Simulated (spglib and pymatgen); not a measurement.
```cif
data_Cl24In4K4Rb8
_chemical_formula_sum 'K4 Rb8 In4 Cl24'
_space_group_name_H-M_alt 'Fm-3m'
_space_group_IT_number 225
_space_group_name_Hall '-F 4 2 3'
_cell_length_a 11.06236
_cell_length_b 11.06236
_cell_length_c 11.06236
_cell_angle_alpha 90.000
_cell_angle_beta 90.000
_cell_angle_gamma 90.000
loop_
_atom_site_label
_atom_site_type_symbol
_atom_site_symmetry_multiplicity
_atom_site_Wyckoff_symbol
_atom_site_fract_x
_atom_site_fract_y
_atom_site_fract_z
_atom_site_occupancy
K1 K 4 b 0.50000 0.50000 0.50000 1
Rb1 Rb 8 c 0.25000 0.25000 0.25000 1
In1 In 4 a 0.00000 0.00000 0.00000 1
Cl1 Cl 24 e 0.00000 0.00000 0.22980 1
```

Treat the ions as point charges K +1, Rb +1, In +3, Cl -1: what are the Madelung potentials and the lattice sum per formula unit?

Ewald energy -73.12 eV per KRb2InCl6 (-7055 kJ/mol). Potentials: K (4b) -9.81 V, Rb (8c) -6.98 V, In (4a) -22.85 V, Cl (24e) 8.98 V (zero of potential: the cell average). This is the point-charge term alone, without repulsion, polarisation or covalency.

Coordinates from mp-989529 of the Materials Project (computed, not measured). By spglib and pymatgen, symprec 0.01 Å.
